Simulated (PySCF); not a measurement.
Gas-phase reaction: 2 InF₃ + 3 H₂ → 2 InH₃ + 6 F

Energies from PySCF, thermal terms from the rigid-rotor harmonic-oscillator model, ideal gas at 1 bar. † marks an energy on the PBE0/def2-TZVP geometry and frequencies. CCSD(T) freezes the core. Open shells (unrestricted): F (multiplicity 2, electronic degeneracy 6); the rest are closed-shell singlets. Spin-orbit splitting is ignored; it lowers the true energy and changes the entropy of F. B3LYP is the form with VWN-RPA correlation. In: scalar-relativistic def2 core potential, no spin-orbit coupling. InH₃: computed as isolated molecules; such fragments, hydroxides, amides, oligomers or adducts are transient or little studied in the gas. CCSD(T) isn't extrapolated to the basis-set limit; its ΔH°(298 K) is 2129.9 kJ in def2-SVP and 2247.3 kJ in def2-TZVPP. The harmonic model lacks anharmonicity and excited electronic states, which grow with temperature; levels with a mode under 35 cm⁻¹ are left out.

ΔH° and ΔS° at 298 K: B3LYP/def2-TZVP† 2275 kJ, 410 J/K; BLYP/def2-TZVP† 2382 kJ, 410 J/K; CCSD(T)/def2-SVP† 2130 kJ, 410 J/K; CCSD(T)/def2-TZVPP† 2247 kJ, 410 J/K; HF/def2-TZVP† 1500 kJ, 410 J/K.

Task: With the heat capacities included, give log10 K (1 bar) at 500, 800, 1400, 1600, 2000 K from B3LYP/def2-TZVP†, BLYP/def2-TZVP†, CCSD(T)/def2-SVP†, CCSD(T)/def2-TZVPP†, HF/def2-TZVP†.

Result: 
```json
[
 {"T (K)": "500", "B3LYP/def2-TZVP†": "-216.3", "BLYP/def2-TZVP†": "-227.5", "CCSD(T)/def2-SVP†": "-201.2", "CCSD(T)/def2-TZVPP†": "-213.4", "HF/def2-TZVP†": "-135.3"},
 {"T (K)": "800", "B3LYP/def2-TZVP†": "-127.3", "BLYP/def2-TZVP†": "-134.2", "CCSD(T)/def2-SVP†": "-117.8", "CCSD(T)/def2-TZVPP†": "-125.4", "HF/def2-TZVP†": "-76.6"},
 {"T (K)": "1400", "B3LYP/def2-TZVP†": "-63.5", "BLYP/def2-TZVP†": "-67.5", "CCSD(T)/def2-SVP†": "-58.1", "CCSD(T)/def2-TZVPP†": "-62.5", "HF/def2-TZVP†": "-34.6"},
 {"T (K)": "1600", "B3LYP/def2-TZVP†": "-52.9", "BLYP/def2-TZVP†": "-56.3", "CCSD(T)/def2-SVP†": "-48.1", "CCSD(T)/def2-TZVPP†": "-51.9", "HF/def2-TZVP†": "-27.5"},
 {"T (K)": "2000", "B3LYP/def2-TZVP†": "-37.9", "BLYP/def2-TZVP†": "-40.7", "CCSD(T)/def2-SVP†": "-34.1", "CCSD(T)/def2-TZVPP†": "-37.2", "HF/def2-TZVP†": "-17.6"}
]
```
